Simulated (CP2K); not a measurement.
A self-consistent single point of CsBr (P4mm, 2 atoms in the cell) with CP2K.

Method: PBE, GPW, DZVP-MOLOPT-PBE-GTH basis, GTH-PBE potentials (POTENTIAL_UZH) (CP2K).

The change in words: 1 x 1 x 1 supercell, one Cs atom moved by 0.02 angstrom along z. Reference geometry:
```
CsBr
1.0
    4.26855     0.00000     0.00000
    0.00000     4.26855     0.00000
    0.00000     0.00000     4.26855
Cs Br
1 1
Direct
  0.00000   0.00000   0.00000
  0.50000   0.50000   0.50000
```

Reference input (self-consistent single point, DFT PBE, GPW, DZVP-MOLOPT-PBE-GTH basis, GTH-PBE potentials (POTENTIAL_UZH)): CUTOFF = 500 Ry; REL_CUTOFF = 60 Ry; SMEAR/METHOD = FERMI_DIRAC; ELECTRONIC_TEMPERATURE = 232.09 K; KPOINTS/SCHEME = MONKHORST-PACK 4 4 4; GAMMA_CENTERED = T; XC_FUNCTIONAL = PBE; Cs/BASIS_SET = DZVP-MOLOPT-PBE-GTH-q9; Cs/POTENTIAL = GTH-PBE-q9; Br/BASIS_SET = DZVP-MOLOPT-PBE-GTH-q7; Br/POTENTIAL = GTH-PBE-q7; METHOD = GPW. This run's input differs from it in these lines:

```diff
@@ -70,3 +70,3 @@
       SCALED
-      Cs       0.00000000     0.00000000     0.00000000
+      Cs       0.00000000     0.00000000     0.00468500
       Br       0.50000000     0.50000000     0.50000000
```

Log, with long lists cut:

```
 SCF WAVEFUNCTION OPTIMIZATION

  Step     Update method      Time    Convergence         Total energy    Change
     1 NoMix/Diag. 0.20E+00      -     1.64047739       -33.7220700644 -3.37E+01
     2 Broy./Diag. 0.20E+00      -     0.00562706       -33.3656758067  3.56E-01
     3 Broy./Diag. 0.20E+00      -     0.04866928       -33.5451114557 -1.79E-01
     4 Broy./Diag. 0.20E+00      -     0.00818336       -33.7187527927 -1.74E-01
     5 Broy./Diag. 0.20E+00      -     0.01858156       -33.7072286330  1.15E-02
     6 Broy./Diag. 0.20E+00      -     0.00297550       -33.6949306420  1.23E-02
   [... 9 lines left out ...]
    16 Broy./Diag. 0.20E+00      -     0.00000034       -33.6658603194  3.71E-06
    17 Broy./Diag. 0.20E+00      -     0.00000082       -33.6658602071  1.12E-07
    18 Broy./Diag. 0.20E+00      -     0.00000018       -33.6658606955 -4.88E-07
    19 Broy./Diag. 0.20E+00      -     0.00000005       -33.6658608671 -1.72E-07
  *** SCF run converged in    19 steps ***

  Overlap energy of the core charge distribution:               0.00000000000000
  Self energy of the core charge distribution:                -69.97887109563506
  Core Hamiltonian energy:                                     14.52182418703665
  Hartree energy:                                              27.66943803619111
  Exchange-correlation energy:                                 -5.87825199470669
  Electronic entropic energy:                                  -0.00000000000000
  Fermi energy:                                                 0.13757491894341

  Total energy:                                               -33.66586086711398
  Total energy (extrapolated to T->0):                        -33.66586086711398

                     Mulliken Population Analysis

   [... lines left out ...]

 STRESS| Analytical stress tensor [bar]
 STRESS|                        x                   y                   z
 STRESS|      x        1.77049900604E+04  -5.61249204138E-05  -2.34133186541E-05
 STRESS|      y       -5.61249204138E-05   1.77049907777E+04  -2.34143549368E-05
 STRESS|      z       -2.34133186541E-05  -2.34143549368E-05   1.76909692656E+04
 STRESS| 1/3 Trace                                             1.77003167012E+04
```

The run converged in 19 iterations. Against the reference run the free energy is nearly the same (within 1 meV/atom), the pressure stays at 1.77 GPa, the largest force goes from 0.000 to 0.023 eV/Å and the gap on the mesh stays at 4.586 eV.

The starting cell has typed, rounded lattice constants, without a prior relaxation at this level. Its lattice was rescaled by up to half a per cent. For this run, on top of that: 1 x 1 x 1 supercell, one Cs atom moved by 0.02 angstrom along z. Values carry the incompleteness of an atom-centred basis.
